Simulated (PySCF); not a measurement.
p-xylylene (C8H8), SMILES C=c1ccc(=C)cc1. Atoms are numbered in the order given.

```xyz
16

C      0.0000     0.0000    -2.8056
C      0.0000     0.0000    -1.4492
C      0.0000     1.2405    -0.6758
C      0.0000     1.2405     0.6758
C      0.0000     0.0000     1.4492
C      0.0000     0.0000     2.8056
C      0.0000    -1.2405     0.6758
C      0.0000    -1.2405    -0.6758
H      0.0000     0.9341    -3.3725
H      0.0000    -0.9341    -3.3725
H      0.0000     2.1844    -1.2276
H      0.0000     2.1844     1.2276
H      0.0000    -0.9341     3.3725
H      0.0000     0.9341     3.3725
H      0.0000    -2.1844     1.2276
H      0.0000    -2.1844    -1.2276
```

Coordinates come from a B3LYP-D3(BJ)/def2-SVP optimisation.

Two levels are set side by side: PBE/pcSseg-1 (PySCF) and PBE0/pcSseg-1 (PySCF). GIAO shifts against TMS (¹H), TMS (¹³C) at the same level; non-relativistic, no solvent, atoms listed together averaged. Differences are taken from unrounded values.

| quantity | PBE0 | PBE | PBE minus PBE0 |
|---|---|---|---|
| δ(¹³C) of C1, C6 (ppm) | 124.7 | 122.8 | -2.0 |
| δ(¹³C) of C2, C5 (ppm) | 148.7 | 147.8 | -1.0 |
| δ(¹³C) of C3, C4, C7, C8 (ppm) | 138.4 | 137.1 | -1.4 |
| δ(¹H) of H9, H10, H13, H14 (ppm) | 5.54 | 5.47 | -0.07 |
| δ(¹H) of H11, H12, H15, H16 (ppm) | 6.74 | 6.67 | -0.08 |

On these quantities the two levels nearly agree.

Rough cost on one machine, each run with all the roots and properties that it gave: PBE0 against PBE within a factor of 2.
